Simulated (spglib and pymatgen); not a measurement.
An unreduced description of a crystal follows.

```cif
data_As4Cu4O16Tl4
_chemical_formula_sum 'As4 Cu4 O16 Tl4'
_space_group_name_H-M_alt 'P 1'
_space_group_IT_number 1
_cell_length_a 18.97488
_cell_length_b 19.37364
_cell_length_c 18.53195
_cell_angle_alpha 21.411
_cell_angle_beta 15.506
_cell_angle_gamma 15.174
loop_
_space_group_symop_operation_xyz
  'x, y, z'
loop_
_atom_site_label
_atom_site_type_symbol
_atom_site_fract_x
_atom_site_fract_y
_atom_site_fract_z
_atom_site_occupancy
As1 As 0.66476 0.92370 0.91354 1
As2 As 0.99528 0.25844 0.74828 1
As3 As 0.99528 0.30480 0.90712 1
As4 As 0.66476 0.97006 0.07238 1
Cu1 Cu 0.16422 0.94592 0.49391 1
Cu2 Cu 0.49582 0.28258 0.32675 1
Cu3 Cu 0.49582 0.78012 0.82811 1
Cu4 Cu 0.16422 0.44838 0.99255 1
O1 O 0.66472 0.75150 0.15207 1
O2 O 0.59504 0.58916 0.83008 1
O3 O 0.26250 0.04048 0.39064 1
O4 O 0.65194 0.82156 0.94413 1
O5 O 0.99532 0.08620 0.98677 1
O6 O 0.26250 0.25554 0.99754 1
O7 O 0.06500 0.85418 0.59510 1
O8 O 0.66472 0.14230 0.83389 1
O9 O 0.59504 0.37432 0.22556 1
O10 O 0.06500 0.63934 0.99058 1
O11 O 0.39754 0.18802 0.43002 1
O12 O 0.00810 0.14348 0.76605 1
O13 O 0.00810 0.40694 0.87653 1
O14 O 0.99532 0.47700 0.66859 1
O15 O 0.39754 0.97296 0.82312 1
O16 O 0.65194 0.08502 0.05461 1
Tl1 Tl 0.73854 0.40634 0.64832 1
Tl2 Tl 0.73854 0.41364 0.26382 1
Tl3 Tl 0.92150 0.82216 0.17234 1
Tl4 Tl 0.92150 0.81486 0.55684 1
```

Task: Reduce this cell to its standard setting and name the space group.

Result: Monoclinic, point group 2/m, Pearson symbol mS56; the primitive cell holds 28 atoms. Sites, in one of the equivalent choices of origin:

Space group C2/c (No. 15); a = 7.0898 Å, b = 7.2737 Å, c = 18.5319 Å, α = 90.00°, β = 94.01°, γ = 90.00°

| atom | site | symmetry | x | y | z |
|---|---|---|---|---|---|
| Tl | 8f | 1 | 0.0036 | 0.2043 | 0.5614 |
| Cu | 8f | 1 | 0.2488 | 0.0829 | 0.2494 |
| As | 8f | 1 | 0.0232 | 0.3326 | 0.3526 |
| O | 8f | 1 | 0.1954 | 0.3327 | 0.2863 |
| O | 8f | 1 | 0.1317 | 0.3390 | 0.4370 |
| O | 8f | 1 | 0.3925 | 0.0338 | 0.3390 |
| O | 8f | 1 | 0.1074 | 0.1325 | 0.1597 |

The structure is the DFT-relaxed one (GGA, GGA+U or r2SCAN) of Materials Project entry mp-541202. By spglib and pymatgen, symprec 0.01 Å.
